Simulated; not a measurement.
Defect migration in zinc-blende GaAs: interstitial Mg, charge state +2. These are PBE, PAW files of an earlier set (plane waves to 420 eV) values and carry that method's errors.

Settings: 64 host sites, the relaxed PBE lattice, one k-point at (0.250, 0.250, 0.250), smearing 0.05 eV, spin-restricted, no image-charge correction. No zero-point or tunnelling terms. PBE gaps are too small, and in this host the defect's levels may merge with the bands. The charge state is imposed; whether it is stable for some Fermi level was not computed. Sites that were not tried may lie lower. The start lies 0.12 eV above the lowest site run (PBE).

Barriers: single points on a 2×2×2 k-point mesh shifted by half a step at the bands' geometries.

Relaxed starting cell (atoms counted from 1):

```yaml
crystal:
  lattice:
    - [11.49064, 0.00000, 0.00000]
    - [0.00000, 11.49064, 0.00000]
    - [0.00000, 0.00000, 11.49064]
  atoms:
    - { symbol: Ga, position: [0.98832, 0.98860, 0.98912] }
    - { symbol: Ga, position: [0.99840, 0.99860, 0.50055] }
    - { symbol: Ga, position: [0.99835, 0.49996, 0.99916] }
    - { symbol: Ga, position: [0.00211, 0.50239, 0.50294] }
    - { symbol: Ga, position: [0.49977, 0.99856, 0.99917] }
    - { symbol: Ga, position: [0.50214, 0.00243, 0.50294] }
    - { symbol: Ga, position: [0.50213, 0.50239, 0.00296] }
    - { symbol: Ga, position: [0.50055, 0.50073, 0.50133] }
    - { symbol: As, position: [0.12522, 0.12545, 0.37591] }
    - { symbol: As, position: [0.12472, 0.12496, 0.87548] }
    - { symbol: As, position: [0.12513, 0.62541, 0.37512] }
    - { symbol: As, position: [0.12477, 0.62499, 0.87637] }
    - { symbol: As, position: [0.62521, 0.12536, 0.37510] }
    - { symbol: As, position: [0.62477, 0.12500, 0.87638] }
    - { symbol: As, position: [0.62495, 0.62523, 0.37614] }
    - { symbol: As, position: [0.62460, 0.62482, 0.87497] }
    - { symbol: Ga, position: [0.98934, 0.26043, 0.26096] }
    - { symbol: Ga, position: [0.99816, 0.25164, 0.75043] }
    - { symbol: Ga, position: [0.99815, 0.74990, 0.25217] }
    - { symbol: Ga, position: [0.00162, 0.74743, 0.74803] }
    - { symbol: Ga, position: [0.50021, 0.25198, 0.25255] }
    - { symbol: Ga, position: [0.50212, 0.24875, 0.74876] }
    - { symbol: Ga, position: [0.50213, 0.74819, 0.24934] }
    - { symbol: Ga, position: [0.49996, 0.74983, 0.75036] }
    - { symbol: As, position: [0.12522, 0.37534, 0.12597] }
    - { symbol: As, position: [0.12515, 0.37458, 0.62596] }
    - { symbol: As, position: [0.12472, 0.87495, 0.12550] }
    - { symbol: As, position: [0.12476, 0.87577, 0.62558] }
    - { symbol: As, position: [0.62519, 0.37458, 0.12594] }
    - { symbol: As, position: [0.62495, 0.37551, 0.62579] }
    - { symbol: As, position: [0.62478, 0.87578, 0.12558] }
    - { symbol: As, position: [0.62462, 0.87444, 0.62538] }
    - { symbol: Ga, position: [0.26019, 0.98952, 0.26102] }
    - { symbol: Ga, position: [0.25136, 0.99835, 0.75044] }
    - { symbol: Ga, position: [0.25173, 0.50044, 0.25252] }
    - { symbol: Ga, position: [0.24857, 0.50239, 0.74877] }
    - { symbol: Ga, position: [0.74967, 0.99837, 0.25215] }
    - { symbol: Ga, position: [0.74729, 0.00185, 0.74810] }
    - { symbol: Ga, position: [0.74796, 0.50237, 0.24942] }
    - { symbol: Ga, position: [0.74957, 0.50013, 0.75036] }
    - { symbol: As, position: [0.37512, 0.12542, 0.12599] }
    - { symbol: As, position: [0.37430, 0.12534, 0.62599] }
    - { symbol: As, position: [0.37431, 0.62543, 0.12592] }
    - { symbol: As, position: [0.37534, 0.62522, 0.62576] }
    - { symbol: As, position: [0.87469, 0.12496, 0.12549] }
    - { symbol: As, position: [0.87558, 0.12500, 0.62557] }
    - { symbol: As, position: [0.87556, 0.62498, 0.12560] }
    - { symbol: As, position: [0.87414, 0.62482, 0.62540] }
    - { symbol: Ga, position: [0.26020, 0.26046, 0.99012] }
    - { symbol: Ga, position: [0.25177, 0.25197, 0.50101] }
    - { symbol: Ga, position: [0.25138, 0.74988, 0.99892] }
    - { symbol: Ga, position: [0.24855, 0.74821, 0.50293] }
    - { symbol: Ga, position: [0.74963, 0.25163, 0.99895] }
    - { symbol: Ga, position: [0.74798, 0.24882, 0.50292] }
    - { symbol: Ga, position: [0.74726, 0.74746, 0.00243] }
    - { symbol: Ga, position: [0.74960, 0.74982, 0.50071] }
    - { symbol: As, position: [0.37590, 0.37614, 0.37669] }
    - { symbol: As, position: [0.38169, 0.38190, 0.86985] }
    - { symbol: As, position: [0.38168, 0.86930, 0.38248] }
    - { symbol: As, position: [0.37544, 0.87452, 0.87508] }
    - { symbol: As, position: [0.86911, 0.38186, 0.38244] }
    - { symbol: As, position: [0.87428, 0.37566, 0.87508] }
    - { symbol: As, position: [0.87431, 0.87454, 0.37623] }
    - { symbol: As, position: [0.86720, 0.86738, 0.86799] }
    - { symbol: Mg, position: [0.12432, 0.12453, 0.12509] }
```
Cell charge +2.

End state 1 differs by these moves (Å; atoms that move under 0.08 Å are left out):

| atom | element | Δx | Δy | Δz |
|---|---|---|---|---|
| 1 | Ga | 0.03 | 0.13 | 0.13 |
| 5 | Ga | 0.10 | 0.02 | 0.02 |
| 10 | As | -0.05 | 0.05 | -0.04 |
| 17 | Ga | 0.12 | -0.11 | -0.11 |
| 18 | Ga | -0.06 | 0.06 | -0.08 |
| 19 | Ga | -0.06 | -0.08 | 0.06 |
| 21 | Ga | 0.09 | 0.07 | 0.07 |
| 24 | Ga | 0.07 | -0.08 | -0.08 |
| 33 | Ga | -0.12 | 0.12 | -0.02 |
| 34 | Ga | -0.02 | 0.02 | -0.10 |
| 41 | As | 0.06 | 0.06 | 0.06 |
| 49 | Ga | -0.12 | -0.02 | 0.13 |
| 51 | Ga | -0.02 | -0.10 | 0.02 |
| 58 | As | -0.06 | -0.06 | 0.06 |
| 59 | As | -0.06 | 0.05 | -0.06 |
| 61 | As | 0.06 | -0.08 | -0.07 |
| 64 | As | 0.07 | 0.07 | 0.07 |
| 65 | Mg | 1.45 | -1.42 | -1.43 |

Q: What is the computed forward and backward barriers to end state 1 (PBE, PAW files of an earlier set)?

A: forward 0.62 eV, backward 0.74 eV; at the saddle point atom 65 has neighbours 2 As at 2.51, As at 2.53; 2 Ga at 2.65, Ga at 2.67 Å. The saddle point's order was not checked, and it lies on a symmetry element of the cell, where a band can be held.
